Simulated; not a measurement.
Worked example: self-consistent single point of the (100) slab of TiO2 (cut from a parent of space group no. 136; 12 atoms in the cell) in the unnamed code.

Computed with PBE, PAW files (plane waves; the unnamed code).

```
CELL_PARAMETERS angstrom
      4.57623     0.00000     0.00000
      0.00000     2.95112     0.00000
      0.00000     0.00000    22.64900
ATOMIC_POSITIONS crystal
  Ti 0.00000 0.00000 0.44949
  Ti 0.50000 0.50000 0.34846
  O  0.30500 0.00000 0.30906
  O  0.19500 0.50000 0.41009
  O  0.80500 0.50000 0.48889
  O  0.69500 0.00000 0.38786
  Ti 0.00000 0.00000 0.65154
  Ti 0.50000 0.50000 0.55051
  O  0.30500 0.00000 0.51111
  O  0.19500 0.50000 0.61214
  O  0.80500 0.50000 0.69094
  O  0.69500 0.00000 0.58991
```

Reference input (self-consistent single point, DFT, PBE, plane waves, PAW files): basis.ecutwfc = 30.9 Ry; kpoints.mp_grid.grid = 4 7 1; hamiltonian.xc = pbe; hamiltonian.pseudopotentials = {kind: paw} (the program's default PAW files); scf.occupations.method = fermi_dirac; scf.occupations.width = 0.0037 Ry. This run's input differs from it in these lines:

Input for the unnamed code:
```diff
@@ -22,3 +22,3 @@
 kpoints:
-  mp_grid: { grid: [4, 7, 1] }
+  mp_grid: { grid: [4, 5, 1] }
 hamiltonian:
```

Log, with long lists cut:

```
SCF iter   1: F=—  HF=-14572.398278 eV  |F-HF|=—  |Δ(HF+E_count)|=         —  Δρ=1.60e-1  dr2=8.39e1  ethr=3.10e-3  ⟨swp⟩=6.0  Hψ=2041  notcnv=0
all-band conjugate gradients solve this SCF's bands
preconditioner: auto → Resta (q_TF=auto, 2.249 Å⁻¹)
SCF iter   2: F=—  HF=-14565.566245 eV  |F-HF|=—  |Δ(HF+E_count)|=    6.83e0  Δρ=2.23e-1  dr2=1.79e2  ethr=3.10e-3  ⟨swp⟩=4.2  Hψ=1555  notcnv=0  defer=45
   [... lines left out ...]
SCF iter  12: F=—  HF=-14552.236105 eV  |F-HF|=—  |Δ(HF+E_count)|=   2.76e-5  Δρ=7.87e-5  dr2=1.91e-5  ethr=1.69e-8  ⟨swp⟩=2.2  Hψ=916  notcnv=0  defer=36
SCF iter  13: F=—  HF=-14552.236104 eV  |F-HF|=—  |Δ(HF+E_count)|=   9.63e-7  Δρ=1.26e-5  dr2=2.19e-7  ethr=1.69e-8  ⟨swp⟩=2.0  Hψ=746  notcnv=0  defer=36
SCF iter  14: F=—  HF=-14552.236105 eV  |F-HF|=—  |Δ(HF+E_count)|=   5.47e-7  Δρ=8.44e-6  dr2=3.01e-7  ethr=1.04e-10  ⟨swp⟩=14.4  Hψ=2754  notcnv=0
SCF iter  15: F=-14552.236105 eV  HF=-14552.236105 eV  |F-HF|=5.51e-8  |Δ(HF+E_count)|=   5.39e-8  Δρ=4.47e-6  dr2=8.08e-8  ethr=1.04e-10  ⟨swp⟩=3.0  Hψ=1936  notcnv=0
SCF 1 converged in 15 iterations: F = -14552.236105 eV  dr2 = 8.08e-8
Free energy (F): -14552.236105 eV
Internal energy: -14552.236105 eV  (E = F + TS)
E sigma→0 (E₀):  -14552.236105 eV
Fermi energy:    0.314181 eV
--- Forces (eV/Å), atoms counted from 1 ---
  atom   1  Ti    -0.17933935    -0.00000000    -0.05576581
  atom   2  Ti    -3.71247673    -0.00000000    -0.76727901
  atom   3  O      2.00212114     0.00000000     0.63398829
  atom   4  O      0.60381878     0.00000000    -0.49037757
  atom   5  O      0.03936437    -0.00000000    -0.03335499
  atom   6  O      1.24649325     0.00000000     0.01316083
  atom   7  Ti    -3.71247673    -0.00000000     0.76727901
  atom   8  Ti    -0.17933935    -0.00000000     0.05576581
  atom   9  O      0.03936437    -0.00000000     0.03335499
   [... lines left out ...]
  atom  12  O      0.60381878     0.00000000     0.49037757
--- Stress (GPa, compression-positive) ---
        0.411611       0.000000      -0.000000
        0.000000      -0.891873       0.000000
       -0.000000       0.000000       0.973415
  P = ⅓ Tr σ = 0.1644 GPa (1.644 kbar)
  The stress holds the Pulay correction. Without it, at fixed plane waves, as pw.x and ABINIT print it: P = -0.0131 GPa
```

The run converged in 15 iterations. Against the reference run the free energy hardly moves (within 1 meV/atom), the largest force moves little (3.783 to 3.791 eV/Å) and the gap on the mesh goes from 2.315 to 2.330 eV.

The starting cell has typed, rounded lattice constants, without a prior relaxation at this level. The slab is cut from that crystal, and its faces are unrelaxed. Its lattice was rescaled by up to half a per cent. Spin polarisation is off, though cut faces can carry moments; a gap of a slab can lie between surface states. Forces in this geometry exceed 1 eV/Å.
